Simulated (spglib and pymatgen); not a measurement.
**MnB₄W₃: one structure**

This cell was written in a non-standard basis with a shifted origin.

```yaml
crystal:
  lattice:
    - [0.00000, 3.14095, -8.27453]
    - [0.00000, 0.00000, 8.27453]
    - [3.06976, 3.14095, 0.00000]
  atoms:
    - { symbol: B, position: [0.09461, 0.54943, 0.51871] }
    - { symbol: B, position: [0.59461, 0.56739, 0.51871] }
    - { symbol: B, position: [0.59461, 0.17678, 0.01871] }
    - { symbol: B, position: [0.09461, 0.19090, 0.01871] }
    - { symbol: Mn, position: [0.09461, 0.25802, 0.51871] }
    - { symbol: W, position: [0.59461, 0.47920, 0.01871] }
    - { symbol: W, position: [0.59461, 0.26566, 0.51871] }
    - { symbol: W, position: [0.09461, 0.46806, 0.01871] }
```

### Question
What is the symmetry of this crystal? Give space group, standard cell and sites.

### Answer
Orthorhombic, point group mm2, Pearson symbol oP8; the primitive cell holds 8 atoms. Sites, in one of the equivalent choices of origin:

Space group Pmm2 (No. 25); a = 3.070 Å, b = 3.141 Å, c = 8.275 Å, α = β = γ = 90.00°

| atom | site | symmetry | x | y | z |
|---|---|---|---|---|---|
| Mn | 1a | mm2 | 0.0000 | 0.0000 | 0.1386 |
| B | 1a | mm2 | 0.0000 | 0.0000 | 0.4300 |
| B | 1b | mm2 | 0.0000 | 0.5000 | 0.9480 |
| B | 1d | mm2 | 0.5000 | 0.5000 | 0.0715 |
| B | 1c | mm2 | 0.5000 | 0.0000 | 0.5574 |
| W | 1b | mm2 | 0.0000 | 0.5000 | 0.6462 |
| W | 1d | mm2 | 0.5000 | 0.5000 | 0.3486 |
| W | 1c | mm2 | 0.5000 | 0.0000 | 0.8598 |

Coordinates from mp-1221699 of the Materials Project (computed, not measured). Worked out with spglib and pymatgen to 0.01 Å.
